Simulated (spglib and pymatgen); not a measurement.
Space group R-3m, hexagonal axes (No. 166); a = b = 7.1900 Å, c = 17.0237 Å, α = β = 90.00°, γ = 120.00°

| atom | site | symmetry | x | y | z |
|---|---|---|---|---|---|
| Cs | 6c | 3m | 0.0000 | 0.0000 | 0.3718 |
| Ge | 3a | -3m | 0.0000 | 0.0000 | 0.0000 |
| Te | 9d | .2/m | 0.5000 | 0.5000 | 0.5000 |
| O | 18h | .m | 0.1299 | 0.2598 | 0.1936 |
| O | 18h | .m | 0.2554 | 0.1277 | 0.0602 |

Task: Do the factor-group analysis of the Γ-point phonons.

Result: Point group -3m, 18 atoms in the primitive cell, 54 modes. Γ = 5A1g + 2A2g + 7Eg + 3A1u + 8A2u + 11Eu. Acoustic: A2u + Eu. IR active: 7A2u + 10Eu. Raman active: 5A1g + 7Eg. Silent: 2A2g + 3A1u. (Labels as in phonopy's character tables, standard setting.)

Coordinates from mp-1226191 of the Materials Project (computed, not measured). By spglib and pymatgen, symprec 0.01 Å.
